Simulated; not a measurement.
# A low-energy model for Rb2WBr6 (started from the K2PtCl6 type) (Fm-3m): bands, U and J, part 2 of 2

Aim: U, U′ and J for the W t2g shell of Rb2WBr6 (started from the K2PtCl6 type) (Fm-3m).

Non-magnetic LDA, then constrained RPA, plane waves, PAW.

So far: Set-up; LDA bands and orbital weights.

The structure was built from a prototype and need not be the compound's stable phase.

## (3) Constrained RPA: W t2g, bands v1 to c2, 2×2×2 mesh, medium accuracy

Constrained RPA screens the interaction with every transition except those inside the target bands, which a later many-body model would treat itself.

This step: constrained RPA on LDA, plane waves, PAW.

input.yaml

```yaml
crystal:
  lattice:
    - [5.02965074, 0.0, 5.02965074]
    - [5.02965074, 5.02965074, 0.0]
    - [0.0, 5.02965074, 5.02965074]
  atoms:
    - { symbol: Rb, position: [0.25, 0.25, 0.25] }
    - { symbol: Rb, position: [0.75, 0.75, 0.75] }
    - { symbol: W, position: [0.0, 0.0, 0.0] }
    - { symbol: Br, position: [0.247840372, 0.247840372, 0.752159628] }
    - { symbol: Br, position: [0.752159628, 0.752159628, 0.247840372] }
    - { symbol: Br, position: [0.247840372, 0.752159628, 0.247840372] }
    - { symbol: Br, position: [0.752159628, 0.247840372, 0.752159628] }
    - { symbol: Br, position: [0.752159628, 0.247840372, 0.247840372] }
    - { symbol: Br, position: [0.247840372, 0.752159628, 0.752159628] }
kpoints:
  mp_grid: { grid: [4, 4, 4] }
hamiltonian:
  xc: lda
scf:
  occupations: { method: gaussian, width: 0.08 }
  n_extra_bands: 19
  max_iter: 150
  lower_state_search: "off"
output:
  crpa:
    kmesh: [2, 2, 2]
    target_bands: [v1, c2]
    projections: [{ species: W, l: d, shell: 5, orbitals: [dxz, dyz, dxy] }]
  local_orbitals:
    kmesh: [4, 4, 4]
    orbitals: [{ species: W, l: d, shell: 5, orbitals: [dxz, dyz, dxy] }]
    window: { bands: [v1, c2] }
    seedname: lo
```

Run with:

```console
$ dft run input.yaml --threads 4 --pin off --max-ram 14745MiB --backend cpu --events-out ev --progress --plain --runs-dir out
```

Numbers of over 12 decimals in the logs are rounded to 6 here.

Output:

```text
[...]
Crystal: 9 atoms, lattice volume = 254.474 Å³
Basis set: ecut = 420 eV, 4957 PW (Γ)
Bands: 56, of which v1, the nominal top of the filled ones, is band 37 counted from 1 (36 counted from 0)
Symmetry: 48 space group operations
[...]
k-points: 8 of 64
[...]
SCF iter   1: F=—  HF=-32643.850029 eV  |F-HF|=—  |Δ(HF+E_count)|=         —  Δρ=4.67e-3  dr2=5.42e-2  ethr=1.77e-3  ⟨swp⟩=7.8  Hψ=2358  notcnv=0  defer=45
[...]
SCF iter   7: F=-32643.842827 eV  HF=-32643.842827 eV  |F-HF|=3.92e-9  |Δ(HF+E_count)|=   1.62e-8  Δρ=1.18e-6  dr2=6.02e-9  ethr=1.35e-10  ⟨swp⟩=13.8  Hψ=2201  notcnv=0
SCF 1 converged in 7 iterations: F = -32643.842827 eV  dr2 = 6.02e-9
[...]
NSCF: frozen V_eff on 11 k-points
[...]
cRPA screening: q 1/8
cRPA screening: q 2/8
cRPA screening: q 6/8 (q-point 4)
SCF converged after 7 iterations
Free energy (F): -32643.842827 eV
[...]
Internal energy: -32643.822711 eV  (E = F + TS)
E sigma→0 (E₀):  -32643.832769 eV
Entropy (-TS):   -0.020116 eV (-2.235 meV/atom)
Fermi energy:    6.224341 eV
[...]
--- Band table (eV; the first three rows and the last of 8) ---
  k-point 0: bands = [... 33 lower, 4.4245, 4.4245, 4.4245, 5.9463, 5.9463, 5.9463, 8.9338, 9.6712, ... 15 higher]
  k-point 1: bands = [... 33 lower, 4.1115, 4.1115, 4.2430, 6.0771, 6.1724, 6.1724, 9.4008, 9.4008, ... 15 higher]
  k-point 2: bands = [... 33 lower, 3.9223, 4.0319, 4.0319, 6.1430, 6.3281, 6.3281, 9.2062, 9.2062, ... 15 higher]
  k-point 7: bands = [... 33 lower, 3.5245, 3.9047, 3.9047, 6.3474, 6.3474, 6.7488, 8.4869, 9.3093, ... 15 higher]
--- cRPA (band scheme, projected local orbitals): target bands 37..39 (1-based), 3 Wannier function(s), 2×2×2 mesh, 78 bands' worth read of 83 solved, ecut_chi 136.0 eV, v(q+G=0) probe_charge, pair densities all_electron ---
  bands read: the sum over 78 bands ends inside a degenerate multiplet in 5 slots, whose members it reads at an even weight; the widest, k=0: bands 78 to 80 (counted from 1) at 1/3 each
  χ-basis size per q: N_G = 912..941
  window electrons = 2.0000, filled by tetrahedron_uncorrected; constrained ε̄⁻¹(q = 0, 0) head = 0.214062; min gauge Gram eig = 0.6724
  Kanamori averages over each shell's own Wannier functions (sites counted from 0, functions from 1):
    Site 2, 5D, 3 of 5 d orbitals (Wannier functions 1, 2, 3; wannier90's mr 2, 3, 5):
      screened: U = 2.6412 eV, U' = 2.1082 eV, J = 0.2293 eV
      screened, to within: U = 4.4e-3 eV, U' = 4.4e-3 eV, J = 3.6e-4 eV
      bare: V = 9.7003 eV, V' = 8.9367 eV, J = 0.3323 eV
  Hermiticity witness max|P − P†| over intra, direct and exchange elements: 4.44e-15 eV (screened), 1.59e-26 eV (bare)
  Reality witness max|Im| over intra, direct and exchange elements: 2.05e-17 eV (screened), 7.45e-17 eV (bare)
```

Wall time 20 s (4 threads of Arm Neoverse V2, shared host); peak memory 1.1 GiB; 74 s of CPU time.

Numbers from this step:

```
U                                                 : 2.641 eV
U prime (inter-orbital)                           : 2.108 eV
J                                                 : 0.2293 eV
bare V                                            : 9.700 eV
bare J                                            : 0.3323 eV
stated bound on U                                 : 0.004343 eV
U over bare V                                     : 0.2723
electrons in the window                           : 2.000
head of the constrained inverse dielectric matrix : 0.2141
least eigenvalue of the projection's overlap      : 0.6724
target functions                                  : 3
bands in the sums                                 : 78
r.m.s. miss of the model bands                    : 0.003657 eV
width of the target bands                         : 0.8661 eV
weight of the projected orbitals in the window    : 0.7067
```

On the W t2g shell, screening brings the on-site interaction from 9.7 eV down to U = 2.64 eV.

Kanamori averages over each shell's functions. Crpa shells, by row:

| site | element | shell | orbitals | U (eV) | U' (eV) | J (eV) | bare V (eV) | bare V' (eV) | bare J (eV) | bound on U (eV) |
| --- | --- | --- | --- | --- | --- | --- | --- | --- | --- | --- |
| 3 | W | 5D | 3 | 2.641 | 2.108 | 0.2293 | 9.7 | 8.937 | 0.3323 | 0.004343 |

Density-density elements U_iijj, eV. U matrix, by row:

| orbital | W3 dxz | W3 dyz | W3 dxy |
| --- | --- | --- | --- |
| W3 dxz | 2.641 | 2.108 | 2.108 |
| W3 dyz | 2.108 | 2.641 | 2.108 |
| W3 dxy | 2.108 | 2.108 | 2.641 |

Exchange elements U_ijji, eV. J matrix, by row:

| orbital | W3 dxz | W3 dyz | W3 dxy |
| --- | --- | --- | --- |
| W3 dxz | - | 0.229 | 0.229 |
| W3 dyz | 0.229 | - | 0.229 |
| W3 dxy | 0.229 | 0.229 | - |

Projected local orbitals of the target window. The electronic bands at the labelled points (eV, zero at the Fermi level; # counts the bands kept):

| point | #1 | #2 | #3 |
| --- | --- | --- | --- |
| Γ | -0.28 | -0.28 | -0.28 |
| halfway | -0.31 | 0.17 | 0.17 |
| X | -0.34 | 0.53 | 0.53 |
| halfway | -0.27 | 0.49 | 0.50 |
| U | -0.13 | 0.40 | 0.43 |
| jump to K | -0.13 | 0.40 | 0.43 |
| halfway | -0.05 | 0.02 | 0.03 |
| Γ | -0.28 | -0.28 | -0.28 |
| halfway | -0.15 | -0.05 | -0.05 |
| L | -0.08 | 0.10 | 0.10 |
| halfway | 0.05 | 0.11 | 0.33 |
| W | 0.12 | 0.12 | 0.52 |
| halfway | -0.20 | 0.41 | 0.53 |
| X | -0.34 | 0.53 | 0.53 |

The same for Kohn-Sham, solved directly:

| point | #1 | #2 | #3 |
| --- | --- | --- | --- |
| Γ | -0.28 | -0.28 | -0.28 |
| X | -0.34 | 0.53 | 0.53 |
| U | -0.13 | 0.39 | 0.43 |
| K | -0.13 | 0.39 | 0.43 |
| Γ | -0.28 | -0.28 | -0.28 |
| L | -0.08 | 0.10 | 0.10 |
| W | 0.12 | 0.12 | 0.52 |
| X | -0.34 | 0.53 | 0.53 |

The first set of electronic bands as a text plot (rows in eV):

```
    0.5 |           ****                                 ********
    0.5 |         **    *                                     *
    0.4 |                **                             *
    0.4 |        *        *                            *
    0.4 |                  *                                 *
    0.3 |                  *                          *     *
    0.3 |       *           *
    0.3 |                                            *
    0.2 |                   ***
    0.2 |      *                                    *      *
    0.1 |                    **                    *
    0.1 |                      *                ***********
    0.1 |                                      *       *
    0.0 |    **              ****             *       *    *
    0.0 |                   *                *      **
    0.0 |                  *     *                 *
   -0.1 |   *                   **          *   ***         *
   -0.1 |                         **       * ***
   -0.1 |                **      ***        *                *
   -0.2 |  *                        *     **
   -0.2 |               *         ***    **
   -0.2 | *                         **  **                    *
   -0.3 |****          *             ****
   -0.3 |    **********                                        **
         Γ           X  U|K            Γ         L        W     X
```

Onsite levels, by row:

| orbital | level less Fermi level (eV) |
| --- | --- |
| W3 dxz | 0.11 |
| W3 dyz | 0.11 |
| W3 dxy | 0.11 |

Largest distinct elements between sites. Hoppings, by row:

| from | to | cell | distance (Å) | t (eV) |
| --- | --- | --- | --- | --- |
| W3 dxz | W3 dxz | 0 1 -1 | 7.113 | -0.1051 |
| W3 dxy | W3 dyz | 0 1 -1 | 7.113 | -0.0126 |
| W3 dxz | W3 dxz | 0 -2 2 | 14.23 | -0.009 |
| W3 dyz | W3 dyz | 1 -1 -1 | 10.06 | 0.0081 |
| W3 dxz | W3 dxz | 0 1 0 | 7.113 | 0.0047 |
| W3 dyz | W3 dxz | 1 0 1 | 12.32 | -0.0014 |
| W3 dxy | W3 dxz | 2 -2 0 | 14.23 | -6.00e-4 |
| W3 dyz | W3 dyz | -1 -1 1 | 10.06 | 3.00e-4 |
| W3 dyz | W3 dyz | 1 -1 -2 | 15.9 | 3.00e-4 |
| W3 dyz | W3 dyz | -1 -1 2 | 12.32 | 1.00e-4 |
| W3 dxy | W3 dxy | 2 0 0 | 14.23 | 1.00e-4 |
| W3 dxz | W3 dxz | -2 2 -2 | 20.12 | 0 |

## (4) Constrained RPA: W t2g + anion p, bands v19 to c2, 2×2×2 mesh, medium accuracy

Edit input.yaml of step 3 so:

```diff
@@ -27,8 +27,12 @@
     kmesh: [2, 2, 2]
-    target_bands: [v1, c2]
-    projections: [{ species: W, l: d, shell: 5, orbitals: [dxz, dyz, dxy] }]
+    target_bands: [v19, c2]
+    projections:
+      - { species: W, l: d, shell: 5, orbitals: [dxz, dyz, dxy] }
+      - { species: Br, l: p, shell: 4 }
   local_orbitals:
     kmesh: [4, 4, 4]
-    orbitals: [{ species: W, l: d, shell: 5, orbitals: [dxz, dyz, dxy] }]
-    window: { bands: [v1, c2] }
+    orbitals:
+      - { species: W, l: d, shell: 5, orbitals: [dxz, dyz, dxy] }
+      - { species: Br, l: p, shell: 4 }
+    window: { bands: [v19, c2] }
     seedname: lo
```

Output:

```text
[...]
Crystal: 9 atoms, lattice volume = 254.474 Å³
Basis set: ecut = 420 eV, 4957 PW (Γ)
Bands: 56, of which v1, the nominal top of the filled ones, is band 37 counted from 1 (36 counted from 0)
Symmetry: 48 space group operations
[...]
k-points: 8 of 64
[...]
SCF iter   1: F=—  HF=-32643.850029 eV  |F-HF|=—  |Δ(HF+E_count)|=         —  Δρ=4.67e-3  dr2=5.42e-2  ethr=1.77e-3  ⟨swp⟩=7.8  Hψ=2358  notcnv=0  defer=45
[...]
SCF iter   7: F=-32643.842827 eV  HF=-32643.842827 eV  |F-HF|=3.92e-9  |Δ(HF+E_count)|=   1.62e-8  Δρ=1.18e-6  dr2=6.02e-9  ethr=1.35e-10  ⟨swp⟩=13.8  Hψ=2201  notcnv=0
SCF 1 converged in 7 iterations: F = -32643.842827 eV  dr2 = 6.02e-9
[...]
cRPA screening: q 1/8
cRPA screening: q 2/8
cRPA screening: q 5/8 (q-point 4)
cRPA screening: q 8/8
SCF converged after 7 iterations
Free energy (F): -32643.842827 eV
[...]
Internal energy: -32643.822711 eV  (E = F + TS)
E sigma→0 (E₀):  -32643.832769 eV
Entropy (-TS):   -0.020116 eV (-2.235 meV/atom)
Fermi energy:    6.224341 eV
[...]
--- Band table (eV; the first three rows and the last of 8) ---
  k-point 0: bands = [... 33 lower, 4.4245, 4.4245, 4.4245, 5.9463, 5.9463, 5.9463, 8.9338, 9.6712, ... 15 higher]
  k-point 1: bands = [... 33 lower, 4.1115, 4.1115, 4.2430, 6.0771, 6.1724, 6.1724, 9.4008, 9.4008, ... 15 higher]
  k-point 2: bands = [... 33 lower, 3.9223, 4.0319, 4.0319, 6.1430, 6.3281, 6.3281, 9.2062, 9.2062, ... 15 higher]
  k-point 7: bands = [... 33 lower, 3.5245, 3.9047, 3.9047, 6.3474, 6.3474, 6.7488, 8.4869, 9.3093, ... 15 higher]
[...]
χ-basis size per q: N_G = 912..941
[...]
Each shell's averages of U are screened by what lies outside the whole window alone: parameters of one model of all the shells.
    Site 2, 5D, 3 of 5 d orbitals (Wannier functions 1, 2, 3; wannier90's mr 2, 3, 5):
      screened: U = 4.1214 eV, U' = 3.3394 eV, J = 0.3718 eV
      screened, to within: U = 5.0e-3 eV, U' = 5.0e-3 eV, J = 5.8e-4 eV
      bare: V = 12.4997 eV, V' = 11.4512 eV, J = 0.5101 eV
    Site 3, 4P, 3 of 3 p orbitals (Wannier functions 4, 5, 6; wannier90's mr 1, 2, 3):
      screened: U = 4.8493 eV, U' = 3.9063 eV, J = 0.4214 eV
      screened, to within: U = 6.2e-3 eV, U' = 6.2e-3 eV, J = 6.6e-4 eV
      bare: V = 11.9927 eV, V' = 10.5472 eV, J = 0.6421 eV
    Site 4, 4P, 3 of 3 p orbitals (Wannier functions 7, 8, 9; wannier90's mr 1, 2, 3):
      screened: U = 4.8493 eV, U' = 3.9063 eV, J = 0.4214 eV
      screened, to within: U = 6.2e-3 eV, U' = 6.2e-3 eV, J = 6.6e-4 eV
      bare: V = 11.9927 eV, V' = 10.5472 eV, J = 0.6421 eV
    Site 5, 4P, 3 of 3 p orbitals (Wannier functions 10, 11, 12; wannier90's mr 1, 2, 3):
      screened: U = 4.8493 eV, U' = 3.9063 eV, J = 0.4214 eV
      screened, to within: U = 6.2e-3 eV, U' = 6.2e-3 eV, J = 6.6e-4 eV
      bare: V = 11.9927 eV, V' = 10.5472 eV, J = 0.6421 eV
    Site 6, 4P, 3 of 3 p orbitals (Wannier functions 13, 14, 15; wannier90's mr 1, 2, 3):
      screened: U = 4.8493 eV, U' = 3.9063 eV, J = 0.4214 eV
      screened, to within: U = 6.2e-3 eV, U' = 6.2e-3 eV, J = 6.6e-4 eV
      bare: V = 11.9927 eV, V' = 10.5472 eV, J = 0.6421 eV
    Site 7, 4P, 3 of 3 p orbitals (Wannier functions 16, 17, 18; wannier90's mr 1, 2, 3):
      screened: U = 4.8493 eV, U' = 3.9063 eV, J = 0.4214 eV
      screened, to within: U = 6.2e-3 eV, U' = 6.2e-3 eV, J = 6.6e-4 eV
      bare: V = 11.9927 eV, V' = 10.5472 eV, J = 0.6421 eV
    Site 8, 4P, 3 of 3 p orbitals (Wannier functions 19, 20, 21; wannier90's mr 1, 2, 3):
      screened: U = 4.8493 eV, U' = 3.9063 eV, J = 0.4214 eV
      screened, to within: U = 6.2e-3 eV, U' = 6.2e-3 eV, J = 6.6e-4 eV
      bare: V = 11.9927 eV, V' = 10.5472 eV, J = 0.6421 eV
[...]
```

It took 1.8 min on 4 threads; peak memory 1.7 GiB; 7 min of CPU time.

This step gave:

* U: 4.121 eV
* U prime (inter-orbital): 3.339 eV
* J: 0.3718 eV
* bare V: 12.50 eV
* bare J: 0.5101 eV
* stated bound on U: 0.004951 eV
* U over bare V: 0.3297
* electrons in the window: 38
* head of the constrained inverse dielectric matrix: 0.2890
* least eigenvalue of the projection's overlap: 0.5775
* target functions: 21
* bands in the sums: 78
* r.m.s. miss of the model bands: 5.10e-4 eV
* width of the target bands: 7.343 eV
* weight of the projected orbitals in the window: 0.9567

On the W t2g shell, screening brings the on-site interaction from 12.5 eV down to U = 4.12 eV.

Kanamori averages over each shell's functions. Crpa shells, by row:

| site | element | shell | orbitals | U (eV) | U' (eV) | J (eV) | bare V (eV) | bare V' (eV) | bare J (eV) | bound on U (eV) |
| --- | --- | --- | --- | --- | --- | --- | --- | --- | --- | --- |
| 3 | W | 5D | 3 | 4.121 | 3.339 | 0.3718 | 12.5 | 11.45 | 0.5101 | 0.004951 |
| 4 | Br | 4P | 3 | 4.849 | 3.906 | 0.4214 | 11.99 | 10.55 | 0.6421 | 0.00618 |
| 5 | Br | 4P | 3 | 4.849 | 3.906 | 0.4214 | 11.99 | 10.55 | 0.6421 | 0.00618 |
| 6 | Br | 4P | 3 | 4.849 | 3.906 | 0.4214 | 11.99 | 10.55 | 0.6421 | 0.00618 |
| 7 | Br | 4P | 3 | 4.849 | 3.906 | 0.4214 | 11.99 | 10.55 | 0.6421 | 0.00618 |
| 8 | Br | 4P | 3 | 4.849 | 3.906 | 0.4214 | 11.99 | 10.55 | 0.6421 | 0.00618 |
| 9 | Br | 4P | 3 | 4.849 | 3.906 | 0.4214 | 11.99 | 10.55 | 0.6421 | 0.00618 |

Projected local orbitals of the target window. Electronic bands along the path, in eV, zero at the Fermi level; # counts the bands kept:

| point | #16 | #17 | #18 | #19 | #20 | #21 |
| --- | --- | --- | --- | --- | --- | --- |
| Γ | -1.80 | -1.80 | -1.80 | -0.28 | -0.28 | -0.28 |
| halfway | -2.28 | -2.28 | -1.82 | -0.31 | 0.17 | 0.17 |
| X | -2.44 | -2.44 | -1.84 | -0.34 | 0.53 | 0.53 |
| halfway | -2.60 | -2.42 | -1.90 | -0.27 | 0.49 | 0.50 |
| U | -2.72 | -2.38 | -2.06 | -0.13 | 0.39 | 0.43 |
| jump to K | -2.72 | -2.38 | -2.06 | -0.13 | 0.39 | 0.43 |
| halfway | -2.21 | -2.17 | -2.04 | -0.04 | 0.02 | 0.03 |
| Γ | -1.80 | -1.80 | -1.80 | -0.28 | -0.28 | -0.28 |
| halfway | -2.11 | -2.11 | -1.98 | -0.15 | -0.05 | -0.05 |
| L | -2.30 | -2.19 | -2.19 | -0.08 | 0.10 | 0.10 |
| halfway | -2.39 | -2.36 | -2.29 | 0.05 | 0.11 | 0.33 |
| W | -2.70 | -2.32 | -2.32 | 0.12 | 0.12 | 0.52 |
| halfway | -2.61 | -2.55 | -1.97 | -0.19 | 0.41 | 0.53 |
| X | -2.44 | -2.44 | -1.84 | -0.34 | 0.53 | 0.53 |

The same for Kohn-Sham, solved directly:

| point | #16 | #17 | #18 | #19 | #20 | #21 |
| --- | --- | --- | --- | --- | --- | --- |
| Γ | -1.80 | -1.80 | -1.80 | -0.28 | -0.28 | -0.28 |
| X | -2.44 | -2.44 | -1.84 | -0.34 | 0.53 | 0.53 |
| U | -2.72 | -2.38 | -2.06 | -0.13 | 0.39 | 0.43 |
| K | -2.72 | -2.38 | -2.06 | -0.13 | 0.39 | 0.43 |
| Γ | -1.80 | -1.80 | -1.80 | -0.28 | -0.28 | -0.28 |
| L | -2.30 | -2.19 | -2.19 | -0.08 | 0.10 | 0.10 |
| W | -2.70 | -2.32 | -2.32 | 0.12 | 0.12 | 0.52 |
| X | -2.44 | -2.44 | -1.84 | -0.34 | 0.53 | 0.53 |

Onsite levels, by row:

| orbital | level less Fermi level (eV) |
| --- | --- |
| W3 dxz | -1.19 |
| W3 dyz | -1.19 |
| W3 dxy | -1.19 |
| Br4 pz | -3.188 |
| Br4 px | -4.532 |
| Br4 py | -3.188 |
| Br5 pz | -3.188 |
| Br5 px | -4.532 |
| Br5 py | -3.188 |
| Br6 pz | -4.532 |
| Br6 px | -3.188 |
| Br6 py | -3.188 |
| Br7 pz | -4.532 |
| Br7 px | -3.188 |
| Br7 py | -3.188 |
| Br8 pz | -3.188 |
| Br8 px | -3.188 |
| Br8 py | -4.532 |
| Br9 pz | -3.188 |
| Br9 px | -3.188 |
| Br9 py | -4.532 |

Largest distinct elements between sites. Hoppings, by row:

| from | to | cell | distance (Å) | t (eV) |
| --- | --- | --- | --- | --- |
| W3 dyz | Br8 pz | -1 0 0 | 2.493 | -1.066 |
| Br6 pz | Br7 pz | -1 1 -1 | 4.986 | 0.8239 |
| Br5 pz | Br6 px | 0 0 0 | 3.587 | 0.3211 |
| Br7 px | Br4 px | 1 0 0 | 3.526 | 0.2696 |
| Br6 px | Br5 pz | -1 0 0 | 3.526 | 0.2642 |
| Br6 pz | Br4 px | 0 0 0 | 3.587 | -0.236 |
| Br5 pz | Br7 pz | 0 0 0 | 3.587 | 0.2033 |
| Br9 py | Br6 pz | 0 0 1 | 3.526 | 0.1622 |
| Br9 pz | Br8 pz | -1 1 1 | 4.986 | -0.1594 |
| Br8 pz | Br5 pz | 0 -1 0 | 3.526 | -0.0849 |
| Br5 pz | Br8 pz | 0 0 0 | 3.587 | -0.067 |
| W3 dxy | Br4 py | 0 -1 -1 | 5.633 | 0.0481 |

## (5) The windows together

Times are wall times on 4 threads of Arm Neoverse V2, shared host, good to a factor of about two.

| target | bands | functions | width (eV) | bare V (eV) | U (eV) | U′ (eV) | J (eV) | U/V | time |
| --- | --- | --- | --- | --- | --- | --- | --- | --- | --- |
| W t2g | v1–c2 | 3 | 0.87 | 9.70 | 2.64 | 2.11 | 0.23 | 0.27 | 20 s |
| W t2g + anion p | v19–c2 | 21 | 7.34 | 12.50 | 4.12 | 3.34 | 0.37 | 0.33 | 1.8 min |

## (6) What came out

| Quantity | Value |
| --- | --- |
| W t2g | U 2.64 eV, U′ 2.11 eV, J 0.23 eV, bare V 9.7 eV |
| W t2g + anion p | U 4.12 eV, U′ 3.34 eV, J 0.37 eV, bare V 12.5 eV |
| method | constrained RPA on non-magnetic LDA, 2×2×2 mesh, static; search for lower states off |

What this shows: For W t2g, screening cuts the on-site interaction from 9.70 eV to 2.64 eV. U − 2J differs from U′ by +0.07 eV, so the Kanamori relation holds well. U is 3.0 times the width of the target bands. With the window W t2g + anion p U becomes 4.12 eV and the bare V 12.50 eV, so U/V goes from 0.27 to 0.33. The parent state is non-magnetic and the interaction static (zero frequency); U depends on the window and the orbitals, so it belongs to this model alone. The bands cross the Fermi level under this constraint, which need not be the crystal's state: magnetic order, correlation or a lattice distortion may open a gap. Spin-orbit coupling, which is strong for atoms this heavy, is left out. A window that holds the anion p bands defines a model with explicit ligands; its U belongs to that model and is not the U of DFT+U. Coarse meshes can leave U off its limit, most where the target bands are metallic.

[Paths, hosts, dates, memory and timing lines, banners, echoed tables and standing remarks are left out of the program output.]

[Logs are printed without paths, hosts, clocks, repeated set-up lines and the standing remarks that a program may print on its own settings, such as how far it seeks lower states.]

[Runs of the session that timed out or met a known fault of the program may be left out.]

[Hosts, paths, dates, database ids (printed as entryN), source tags and the programs' standing remarks are cut or masked in the printed files.]
